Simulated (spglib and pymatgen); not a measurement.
Space group P6₃/m (No. 176); a = 6.363 Å, b = 6.363 Å, c = 3.553 Å, α = 90.00°, β = 90.00°, γ = 120.00°

| atom | site | symmetry | x | y | z |
|---|---|---|---|---|---|
| Y | 2c | -6.. | 0.3333 | 0.6667 | 0.2500 |
| H | 6h | m.. | 0.2786 | 0.1385 | 0.2500 |
| O | 6h | m.. | 0.3969 | 0.3113 | 0.2500 |

List all atoms of the conventional cell.

14 atoms, in fractional coordinates:

```json
[
 {"atom": "Y", "x": "0.3333", "y": "0.6667", "z": "0.2500"},
 {"atom": "Y", "x": "0.6667", "y": "0.3333", "z": "0.7500"},
 {"atom": "H", "x": "0.1385", "y": "0.8599", "z": "0.7500"},
 {"atom": "H", "x": "0.1401", "y": "0.2786", "z": "0.7500"},
 {"atom": "H", "x": "0.2786", "y": "0.1385", "z": "0.2500"},
 {"atom": "H", "x": "0.7214", "y": "0.8615", "z": "0.7500"},
 {"atom": "H", "x": "0.8599", "y": "0.7214", "z": "0.2500"},
 {"atom": "H", "x": "0.8615", "y": "0.1401", "z": "0.2500"},
 {"atom": "O", "x": "0.0856", "y": "0.3969", "z": "0.7500"},
 {"atom": "O", "x": "0.3113", "y": "0.9144", "z": "0.7500"},
 {"atom": "O", "x": "0.3969", "y": "0.3113", "z": "0.2500"},
 {"atom": "O", "x": "0.6031", "y": "0.6887", "z": "0.7500"},
 {"atom": "O", "x": "0.6887", "y": "0.0856", "z": "0.2500"},
 {"atom": "O", "x": "0.9144", "y": "0.6031", "z": "0.2500"}
]
```

Structure: Materials Project mp-24076, relaxed with DFT. By spglib and pymatgen, symprec 0.01 Å.
